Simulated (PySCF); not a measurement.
Mg(SeH)(OSiH3) (H4MgOSeSi), SMILES [SiH3][O][Mg][SeH].

Geometry: B3LYP-D3(BJ)/def2-SVP. The structure was generated by enumeration; whether it is a known compound was not checked. One conformer was computed; it need not be the lowest.

Computed with TDDFT-B3LYP/def2-SVPD in PySCF.

Vertical excitations. The molecule is in vacuum.

Computed UV-visible absorptions:
```json
[
 {"state": "S1", "energy (eV)": "3.98", "λ (nm)": "312", "f": "0.039", "main pairs": "HOMO→LUMO 100 %"},
 {"state": "S2", "energy (eV)": "5.04", "λ (nm)": "246", "f": "0.000", "main pairs": "HOMO→LUMO+1 96 %"},
 {"state": "S3", "energy (eV)": "5.18", "λ (nm)": "240", "f": "0.010", "main pairs": "HOMO−1→LUMO 97 %"},
 {"state": "S4", "energy (eV)": "5.18", "λ (nm)": "239", "f": "0.014", "main pairs": "HOMO−2→LUMO 97 %"},
 {"state": "S5", "energy (eV)": "5.41", "λ (nm)": "229", "f": "0.061", "main pairs": "HOMO−3→LUMO 60 %, HOMO→LUMO+2 39 %"},
 {"state": "S6", "energy (eV)": "5.51", "λ (nm)": "225", "f": "0.006", "main pairs": "HOMO→LUMO+3 91 %"},
 {"state": "S7", "energy (eV)": "5.99", "λ (nm)": "207", "f": "0.307", "main pairs": "HOMO→LUMO+2 52 %, HOMO−3→LUMO 30 %, HOMO−3→LUMO+1 9 %"},
 {"state": "S8", "energy (eV)": "6.37", "λ (nm)": "195", "f": "0.000", "main pairs": "HOMO−2→LUMO+1 97 %"},
 {"state": "S9", "energy (eV)": "6.46", "λ (nm)": "192", "f": "0.031", "main pairs": "HOMO−1→LUMO+1 86 %"},
 {"state": "S10", "energy (eV)": "6.50", "λ (nm)": "191", "f": "0.027", "main pairs": "HOMO→LUMO+4 83 %"},
 {"state": "T1", "energy (eV)": "3.72", "λ (nm)": "333", "f": "0", "main pairs": "HOMO→LUMO 98 %"},
 {"state": "T2", "energy (eV)": "4.80", "λ (nm)": "258", "f": "0", "main pairs": "HOMO→LUMO+1 71 %, HOMO→LUMO+3 21 %"},
 {"state": "T3", "energy (eV)": "4.81", "λ (nm)": "258", "f": "0", "main pairs": "HOMO−3→LUMO 92 %"},
 {"state": "T4", "energy (eV)": "5.01", "λ (nm)": "247", "f": "0", "main pairs": "HOMO−2→LUMO 83 %, HOMO−1→LUMO 13 %"}
]
```
Triplets are in the Tamm–Dancoff approximation, which puts them higher than full response would, so one can lie above its singlet here.
